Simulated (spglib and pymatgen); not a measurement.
## TmZnRh in Pnma

```cif
data_Rh4Tm4Zn4
_chemical_formula_sum 'Tm4 Zn4 Rh4'
_space_group_name_H-M_alt 'Pnma'
_space_group_IT_number 62
_space_group_name_Hall '-P 2ac 2n'
_cell_length_a 6.81835
_cell_length_b 3.96558
_cell_length_c 8.00524
_cell_angle_alpha 90.000
_cell_angle_beta 90.000
_cell_angle_gamma 90.000
loop_
_atom_site_label
_atom_site_type_symbol
_atom_site_symmetry_multiplicity
_atom_site_Wyckoff_symbol
_atom_site_fract_x
_atom_site_fract_y
_atom_site_fract_z
_atom_site_occupancy
Tm1 Tm 4 c 0.03992 0.25000 0.68249 1
Zn1 Zn 4 c 0.13546 0.25000 0.06252 1
Rh1 Rh 4 c 0.25369 0.25000 0.37449 1
```

### Question
Do the factor-group analysis of the Γ-point phonons.

### Answer
Point group mmm, 12 atoms in the primitive cell, 36 modes. Γ = 6Ag + 3B1g + 6B2g + 3B3g + 3Au + 6B1u + 3B2u + 6B3u. Acoustic: B1u + B2u + B3u. IR active: 5B1u + 2B2u + 5B3u. Raman active: 6Ag + 3B1g + 6B2g + 3B3g. Silent: 3Au. (Labels as in phonopy's character tables, standard setting.)

Coordinates from mp-1207955 of the Materials Project (computed, not measured). (spglib and pymatgen; tolerance 0.01 Å.)
